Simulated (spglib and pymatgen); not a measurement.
```cif
data_Ba2Se6Zr2
_chemical_formula_sum 'Ba2 Zr2 Se6'
_space_group_name_H-M_alt 'P63/mmc'
_space_group_IT_number 194
_space_group_name_Hall '-P 6c 2c'
_cell_length_a 7.26262
_cell_length_b 7.26262
_cell_length_c 6.44911
_cell_angle_alpha 90.000
_cell_angle_beta 90.000
_cell_angle_gamma 120.000
loop_
_atom_site_label
_atom_site_type_symbol
_atom_site_symmetry_multiplicity
_atom_site_Wyckoff_symbol
_atom_site_fract_x
_atom_site_fract_y
_atom_site_fract_z
_atom_site_occupancy
Ba1 Ba 2 d 0.66667 0.33333 0.25000 1
Zr1 Zr 2 a 0.00000 0.00000 0.00000 1
Se1 Se 6 h 0.17257 0.34514 0.25000 1
```

List the strongest reflections for Ag Kα radiation (λ = 0.560885 Å).

Simulated powder pattern, Ag Kα, λ = 0.560885 Å (kinematic, ideal powder, no thermal factors, no anomalous dispersion; the 30 strongest lines at most, above 1 %, up to 2θ = 30°):

| 2θ (°) | I/Imax (%) | hkl |
|---|---|---|
| 5.11 | 11 | (1 0 -1 0) |
| 7.14 | 4.3 | (1 0 -1 1) |
| 8.86 | 19 | (1 1 -2 0) |
| 9.98 | 18 | (0002) |
| 10.23 | 5.5 | (2 0 -2 0) |
| 11.22 | 17 | (1 0 -1 2) |
| 11.39 | 100 | (2 0 -2 1) |
| 13.55 | 4.7 | (2 1 -3 0) |
| 14.31 | 41 | (2 0 -2 2) |
| 14.45 | 3.5 | (2 1 -3 1) |
| 15.37 | 4.6 | (3 0 -3 0) |
| 16.86 | 6.7 | (2 1 -3 2) |
| 17.77 | 31 | (2 2 -4 0) |
| 18.18 | 28 | (2 0 -2 3) |
| 20.03 | 7.5 | (0004) |
| 20.26 | 1.3 | (2 1 -3 3) |
| 20.42 | 15 | (2 2 -4 2) |
| 21.06 | 6.2 | (3 1 -4 2) |
| 21.16 | 18 | (4 0 -4 1) |
| 21.94 | 3.4 | (1 1 -2 4) |
| 22.89 | 11 | (4 0 -4 2) |
| 23.58 | 2.8 | (4 1 -5 0) |
| 24.26 | 1.7 | (2 1 -3 4) |
| 24.59 | 5.7 | (3 2 -5 2) |
| 25.35 | 2.1 | (3 0 -3 4) |
| 25.53 | 10 | (4 0 -4 3) |
| 26.90 | 18 | (2 2 -4 4) |
| 27.18 | 8.4 | (2 0 -2 5) |
| 27.76 | 15 | (4 2 -6 1) |
| 29.13 | 9.9 | (4 2 -6 2) |

Structure: Materials Project mp-1079300, relaxed with DFT. Analysis: spglib and pymatgen, 0.01 Å.
